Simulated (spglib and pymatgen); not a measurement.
```cif
data_B3Br3N6Sr6
_chemical_formula_sum 'Sr6 B3 Br3 N6'
_space_group_name_H-M_alt 'R-3m :H'
_space_group_IT_number 166
_space_group_name_Hall '-R 3 2"'
_cell_length_a 4.14920
_cell_length_b 4.14920
_cell_length_c 26.68747
_cell_angle_alpha 90.000
_cell_angle_beta 90.000
_cell_angle_gamma 120.000
loop_
_atom_site_label
_atom_site_type_symbol
_atom_site_symmetry_multiplicity
_atom_site_Wyckoff_symbol
_atom_site_fract_x
_atom_site_fract_y
_atom_site_fract_z
_atom_site_occupancy
Sr1 Sr 6 c 0.00000 0.00000 0.24784 1
B1 B 3 b 0.00000 0.00000 0.50000 1
Br1 Br 3 a 0.00000 0.00000 0.00000 1
N1 N 6 c 0.00000 0.00000 0.44942 1
```

Question: Describe the stacking of atomic layers parallel to (110) and the surface mesh of an ideal cut.

Answer: Surface mesh 7.187 Å × 9.213 Å, angle 105.1°, area 63.93 Å². The stacking repeats (up to a lateral shift) every 2.075 Å. Layers (atoms within 0.1 Å grouped), per mesh:

| layer | height (Å) | atoms | gap to next (Å) |
|---|---|---|---|
| 1 | 0.00 | B Br N2 Sr2 | 2.07 |

Coordinates from mp-1077553 of the Materials Project (computed, not measured). (spglib and pymatgen; tolerance 0.01 Å.)
